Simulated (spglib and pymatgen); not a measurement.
Space group Fm-3m (No. 225); a = 8.840 Å, b = 8.840 Å, c = 8.840 Å, α = 90.00°, β = 90.00°, γ = 90.00°

```json
[
 {"atom": "Cs", "site": "8c", "symmetry": "-43m", "x": "0.2500", "y": "0.2500", "z": "0.2500"},
 {"atom": "Cu", "site": "4a", "symmetry": "m-3m", "x": "0.0000", "y": "0.0000", "z": "0.0000"},
 {"atom": "F", "site": "24e", "symmetry": "4m.m", "x": "0.0000", "y": "0.0000", "z": "0.2072"}
]
```

Problem. List all atoms of the conventional cell.

Solution. 36 atoms, in fractional coordinates:

| atom | x | y | z |
|---|---|---|---|
| Cs | 0.2500 | 0.2500 | 0.2500 |
| Cs | 0.2500 | 0.2500 | 0.7500 |
| Cs | 0.2500 | 0.7500 | 0.2500 |
| Cs | 0.2500 | 0.7500 | 0.7500 |
| Cs | 0.7500 | 0.2500 | 0.2500 |
| Cs | 0.7500 | 0.2500 | 0.7500 |
| Cs | 0.7500 | 0.7500 | 0.2500 |
| Cs | 0.7500 | 0.7500 | 0.7500 |
| Cu | 0.0000 | 0.0000 | 0.0000 |
| Cu | 0.0000 | 0.5000 | 0.5000 |
| Cu | 0.5000 | 0.0000 | 0.5000 |
| Cu | 0.5000 | 0.5000 | 0.0000 |
| F | 0.0000 | 0.0000 | 0.2072 |
| F | 0.0000 | 0.0000 | 0.7928 |
| F | 0.0000 | 0.2072 | 0.0000 |
| F | 0.0000 | 0.2928 | 0.5000 |
| F | 0.0000 | 0.5000 | 0.2928 |
| F | 0.0000 | 0.5000 | 0.7072 |
| F | 0.0000 | 0.7072 | 0.5000 |
| F | 0.0000 | 0.7928 | 0.0000 |
| F | 0.2072 | 0.0000 | 0.0000 |
| F | 0.2072 | 0.5000 | 0.5000 |
| F | 0.2928 | 0.0000 | 0.5000 |
| F | 0.2928 | 0.5000 | 0.0000 |
| F | 0.5000 | 0.0000 | 0.2928 |
| F | 0.5000 | 0.0000 | 0.7072 |
| F | 0.5000 | 0.2072 | 0.5000 |
| F | 0.5000 | 0.2928 | 0.0000 |
| F | 0.5000 | 0.5000 | 0.2072 |
| F | 0.5000 | 0.5000 | 0.7928 |
| F | 0.5000 | 0.7072 | 0.0000 |
| F | 0.5000 | 0.7928 | 0.5000 |
| F | 0.7072 | 0.0000 | 0.5000 |
| F | 0.7072 | 0.5000 | 0.0000 |
| F | 0.7928 | 0.0000 | 0.0000 |
| F | 0.7928 | 0.5000 | 0.5000 |

The structure is the DFT-relaxed one (GGA, GGA+U or r2SCAN) of Materials Project entry mp-28692. By spglib and pymatgen, symprec 0.01 Å.
